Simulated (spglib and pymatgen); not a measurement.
Here is the system:

```xyz
28
Lattice="5.0891 0.0000 0.0000 0.0000 10.1112 0.0000 -0.4035 0.0000 8.0847" Properties=species:S:1:pos:R:3 pbc="T T T"
La     3.4307     4.4174     5.9652
La     1.2548     5.6938     2.1196
La     1.0531     9.4730     6.1619
La     3.6325     0.6382     1.9228
Cu     4.8179     1.9003     4.5313
Cu    -0.1323     8.2109     3.5535
Cu    -0.3341     6.9559     7.5959
Cu     5.0196     3.1553     0.4889
Cu     2.3111     1.9588     4.5937
Cu     2.3745     8.1523     3.4911
Cu     2.1727     7.0144     7.5334
Cu     2.5128     3.0967     0.5513
Cu     3.5426     1.4330     6.8536
Cu     1.1430     8.6782     1.2311
Cu     0.9412     6.4885     5.2735
Cu     3.7443     3.6226     2.8112
Cu     3.7469     7.6310     1.4716
Cu     0.9386     2.4802     6.6132
Cu     1.1404     2.5754     2.5708
Cu     3.5452     7.5358     5.5140
Cu     3.8592     6.0589     3.5471
Cu     0.8263     4.0523     4.5376
Cu     1.0281     1.0033     0.4953
Cu     3.6575     9.1078     7.5895
Cu     3.7774     5.2169     0.7845
Cu     0.9081     4.8943     7.3002
Cu     1.1099     0.1613     3.2578
Cu     3.5757     9.9499     4.8269
```

Task: Reduce this cell to its standard setting and name the space group.

Result: Monoclinic, point group 2/m, Pearson symbol mP28; the primitive cell holds 28 atoms. Sites, in one of the equivalent choices of origin:

Space group P2₁/c (No. 14); a = 5.0891 Å, b = 10.1112 Å, c = 8.0948 Å, α = γ = 90.00°, β = 92.86°

```
atom  site  symmetry       x       y       z
----  ----  --------  ------  ------  ------
La      4e         1  0.7326  0.0631  0.2378
Cu      4e         1  0.0089  0.8121  0.4395
Cu      4e         1  0.4992  0.3063  0.0682
Cu      4e         1  0.2367  0.8583  0.1523
Cu      4e         1  0.2493  0.2547  0.3180
Cu      4e         1  0.2069  0.0992  0.0613
Cu      4e         1  0.2500  0.0160  0.4030
```

The structure is the DFT-relaxed one (GGA, GGA+U or r2SCAN) of Materials Project entry mp-30590. Worked out with spglib and pymatgen to 0.01 Å.
